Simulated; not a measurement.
Al (fcc), cell Al108, with the crystal as the starting point [in the run: it stayed crystalline; mean temperature 481 K (target 470 K); density 2.62 g/cm³, volume +3 % from the start crystal's; one k-point, which a denser mesh shifts by 0.1 GPa in pressure and 0.03 eV/Å in forces]. 

Problem. Sketch as numbers the mass-weighted velocity spectrum (vibrational or phonon density of states, unit area over THz) that the program with PBE gives.

Solution. 
| f (THz) | total |
|---|---|
| 0.4 | 0.000 |
| 1.3 | 0.002 |
| 2.2 | 0.025 |
| 3.1 | 0.12 |
| 4.0 | 0.15 |
| 4.9 | 0.19 |
| 5.8 | 0.16 |
| 6.7 | 0.10 |
| 7.6 | 0.13 |
| 8.5 | 0.12 |
| 9.4 | 0.060 |
| 10.3 | 0.021 |
| 11.2 | 0.008 |
| 12.1 | 0.005 |
| 13.0 | 0.003 |
| 13.8 | 0.002 |
Each row is the mean over a bin 0.9 THz wide; the run resolves 0.8 THz. So small a cell holds few wavevectors, so the spectrum is spikier than the bulk's.
